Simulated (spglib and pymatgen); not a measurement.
## NbCu3(TeSe)2: one structure

Space group Cmm2 (No. 35); a = 8.2052 Å, b = 8.3626 Å, c = 5.8387 Å, α = β = γ = 90.00°

```tsv
atom	site	symmetry	x	y	z
Nb	2a	mm2	0.0000	0.0000	0.0032
Cu	4c	..2	0.2500	0.2500	0.0131
Cu	2a	mm2	0.0000	0.0000	0.4947
Te	4d	.m.	0.2656	0.0000	0.7403
Se	4e	m..	0.0000	0.2413	0.2476
```

Question: Which lines does a powder of this crystal give with Cu Kα radiation (λ = 1.54184 Å)?

Answer: Simulated powder pattern, Cu Kα, λ = 1.54184 Å (kinematic, ideal powder, no thermal factors, no anomalous dispersion; the 30 strongest lines at most, above 1 %, up to 2θ = 90°):

| 2θ (°) | d (Å) | I/Imax (%) | hkl |
|---|---|---|---|
| 15.13 | 5.857 | 35 | (110) |
| 15.17 | 5.839 | 21 | (001) |
| 21.25 | 4.181 | 4.5 | (020) |
| 26.21 | 3.399 | 77 | (021) |
| 26.55 | 3.357 | 66 | (201) |
| 34.26 | 2.618 | 17 | (221) |
| 34.32 | 2.613 | 13 | (112) |
| 34.50 | 2.600 | 12 | (310) |
| 43.28 | 2.091 | 26 | (040) |
| 43.79 | 2.067 | 100 | (222) |
| 44.15 | 2.051 | 24 | (400) |
| 46.38 | 1.958 | 7.9 | (132) |
| 46.52 | 1.952 | 3.8 | (330) |
| 51.50 | 1.775 | 20 | (241) |
| 51.81 | 1.764 | 9.1 | (023) |
| 52.01 | 1.758 | 12 | (203) |
| 52.07 | 1.756 | 21 | (421) |
| 63.54 | 1.464 | 15 | (440) |
| 63.76 | 1.460 | 7.7 | (004) |
| 66.29 | 1.410 | 4.2 | (512) |
| 69.31 | 1.356 | 4.6 | (061) |
| 69.90 | 1.346 | 9.7 | (243) |
| 70.38 | 1.338 | 6.6 | (423) |
| 74.56 | 1.273 | 6.1 | (532)+(314) |
| 79.75 | 1.203 | 16 | (262) |
| 80.20 | 1.197 | 7.8 | (044) |
| 80.81 | 1.189 | 7.4 | (404) |
| 80.97 | 1.187 | 14 | (622) |
| 85.94 | 1.131 | 4.7 | (461) |
| 86.70 | 1.123 | 3.8 | (641) |

Structure: Materials Project mp-1220411, relaxed with DFT. (spglib and pymatgen; tolerance 0.01 Å.)
